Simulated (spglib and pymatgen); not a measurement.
Sr₂ErMoO₆ in P2₁/c

```cif
data_Er2Mo2O12Sr4
_chemical_formula_sum 'Sr4 Er2 Mo2 O12'
_space_group_name_H-M_alt 'P21/c'
_space_group_IT_number 14
_space_group_name_Hall '-P 2ybc'
_cell_length_a 5.80698
_cell_length_b 5.88272
_cell_length_c 10.11652
_cell_angle_alpha 90.000
_cell_angle_beta 124.558
_cell_angle_gamma 90.000
loop_
_atom_site_label
_atom_site_type_symbol
_atom_site_symmetry_multiplicity
_atom_site_Wyckoff_symbol
_atom_site_fract_x
_atom_site_fract_y
_atom_site_fract_z
_atom_site_occupancy
Sr1 Sr 4 e 0.24378 0.03675 0.24807 1
Er1 Er 2 b 0.50000 0.50000 0.50000 1
Mo1 Mo 2 c 0.00000 0.00000 0.50000 1
O1 O 4 e 0.31308 0.47775 0.23880 1
O2 O 4 e 0.15570 0.28189 0.45902 1
O3 O 4 e 0.76360 0.30828 0.03536 1
```

Q: How many optical modes are there at Γ, of which symmetry, and which show in IR and Raman spectra?

A: Point group 2/m, 20 atoms in the primitive cell, 60 modes. Γ = 12Ag + 12Bg + 18Au + 18Bu. Acoustic: Au + 2Bu. IR active: 17Au + 16Bu. Raman active: 12Ag + 12Bg. Silent: none. (Labels as in phonopy's character tables, standard setting.)

The structure is the DFT-relaxed one (GGA, GGA+U or r2SCAN) of Materials Project entry mp-18744. Analysis: spglib and pymatgen, 0.01 Å.
